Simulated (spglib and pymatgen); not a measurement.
LiNdS$_{2}$: a form to analyse

Space group R-3m, hexagonal axes (No. 166); a = 4.0573 Å, b = 4.0573 Å, c = 18.5685 Å, α = 90.00°, β = 90.00°, γ = 120.00°

| atom | site | symmetry | x | y | z |
|---|---|---|---|---|---|
| Li | 3a | -3m | 0.0000 | 0.0000 | 0.0000 |
| Nd | 3b | -3m | 0.0000 | 0.0000 | 0.5000 |
| S | 6c | 3m | 0.0000 | 0.0000 | 0.2524 |

List the strongest reflections for Cu Kα radiation (λ = 1.54184 Å).

Simulated powder pattern, Cu Kα, λ = 1.54184 Å (kinematic, ideal powder, no thermal factors, no anomalous dispersion; the 30 strongest lines at most, above 1 %, up to 2θ = 90°):

```tsv
2θ (°)	I/Imax (%)	hkl
14.31	88	(0003)
25.81	72	(1 0 -1 1)
27.14	21	(0 1 -1 2)
28.85	6.1	(0006)
31.94	100	(1 0 -1 4)
35.16	34	(0 1 -1 5)
42.71	17	(1 0 -1 7)
43.88	6.4	(0009)
44.67	38	(1 1 -2 0)
46.91	33	(0 1 -1 8)
47.15	27	(1 1 -2 3)
52.31	10	(0 2 -2 1)
54.05	7.3	(1 1 -2 6)
55.96	19	(0 2 -2 4)
58.08	7.9	(2 0 -2 5)
59.76	5.1	(0 0 0 12)
60.88	5.5	(0 1 -1 11)
63.51	5.1	(0 2 -2 7)
64.41	12	(1 1 -2 9)
66.78	11	(2 0 -2 8)
71.18	8.1	(2 1 -3 1)
71.27	4.7	(1 0 -1 13)
74.28	16	(2 1 -3 4)
76.12	7.1	(1 2 -3 5)
77.60	14	(1 1 -2 12)
80.96	5.2	(2 1 -3 7)
82.33	6.3	(3 0 -3 0)
83.95	12	(1 2 -3 8)
84.12	5.0	(3 0 -3 3)+(0 3 -3 3)
88.79	5.3	(1 0 -1 16)
```

The structure is the DFT-relaxed one (GGA, GGA+U or r2SCAN) of Materials Project entry mp-1222303. (spglib and pymatgen; tolerance 0.01 Å.)
